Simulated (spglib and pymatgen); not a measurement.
Space group Cmc2₁ (No. 36); a = 3.962 Å, b = 27.354 Å, c = 5.711 Å, α = 90.00°, β = 90.00°, γ = 90.00°

| atom | site | symmetry | x | y | z |
|---|---|---|---|---|---|
| Sr | 4a | m.. | 0.0000 | 0.5531 | 0.2371 |
| Sr | 4a | m.. | 0.0000 | 0.2864 | 0.2503 |
| Ta | 4a | m.. | 0.0000 | 0.0550 | 0.7394 |
| Ta | 4a | m.. | 0.0000 | 0.1595 | 0.2439 |
| O | 4a | m.. | 0.0000 | 0.2075 | 0.0109 |
| O | 4a | m.. | 0.0000 | 0.1010 | 0.9879 |
| O | 4a | m.. | 0.0000 | 0.6491 | 0.2393 |
| O | 4a | m.. | 0.0000 | 0.4532 | 0.2367 |
| O | 4a | m.. | 0.0000 | 0.0018 | 0.9953 |
| O | 4a | m.. | 0.0000 | 0.0973 | 0.4719 |
| O | 4a | m.. | 0.0000 | 0.2048 | 0.4876 |

Q: Which reflections appear in the electron diffraction pattern down [010]?

A: one of each Friedel pair, out to 0.70 1/Å (kinematic intensities, thin crystal, no double diffraction; above 0.5 % of the strongest):

| hkl | g (1/Å) | d (Å) | I (%) |
|---|---|---|---|
| 002 | 0.350 | 2.856 | 60 |
| 200 | 0.505 | 1.981 | 100 |
| 202 | 0.614 | 1.628 | 22 |
| 2 0 -2 | 0.614 | 1.628 | 22 |
| 004 | 0.700 | 1.428 | 51 |

Structure: Materials Project mp-13664, relaxed with DFT. (spglib and pymatgen; tolerance 0.01 Å.)
